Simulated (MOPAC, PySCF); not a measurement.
[Zr(OH)3(NH2)], neutral singlet in the gas phase. 

Z-matrix (Å, degrees):
```
Zr
O 1 1.9464
H 2 0.9662 1 158.18
O 1 1.9467 2 116.25 3 76.82
H 4 0.9663 1 157.86 2 -78.74
O 1 1.9534 2 108.14 3 -44.90
H 6 0.9669 1 152.32 2 -116.15
N 1 2.0522 2 106.72 3 -164.24
H 8 1.0265 1 126.02 2 27.06
H 8 1.0265 9 107.92 1 179.29
```
Charge 0, multiplicity 1.

All levels are single points at this geometry (PBE-D3(BJ)/def2-SVP); Pople sets use spherical d functions. Orbital energies aren't observables, and empty levels follow the basis.

SVWN5/6-31G* (LANL2DZ on Zr) in PySCF gives dipole (D) = 0.56.

Task: Estimate the dipole (D) from each of these levels: TPSSh-D3(BJ)/def2-TZVP in PySCF; B3LYP/6-311+G** (LANL2DZ on Zr) in PySCF; B3LYP/6-31G* (LANL2DZ on Zr) in PySCF; BP86/6-31G* (LANL2DZ on Zr) in PySCF; M06-2X/6-31G* (LANL2DZ on Zr) in PySCF; HF/6-31G* (LANL2DZ on Zr) in PySCF; PM6 in MOPAC; PM7 in MOPAC.

Result: 
```
level                                     dipole (D)
----------------------------------------  ----------
TPSSh-D3(BJ)/def2-TZVP in PySCF                 0.57
B3LYP/6-311+G** (LANL2DZ on Zr) in PySCF        0.58
B3LYP/6-31G* (LANL2DZ on Zr) in PySCF           0.56
BP86/6-31G* (LANL2DZ on Zr) in PySCF            0.55
M06-2X/6-31G* (LANL2DZ on Zr) in PySCF          0.56
HF/6-31G* (LANL2DZ on Zr) in PySCF              0.62
PM6 in MOPAC                                    0.46
PM7 in MOPAC                                    0.50
```
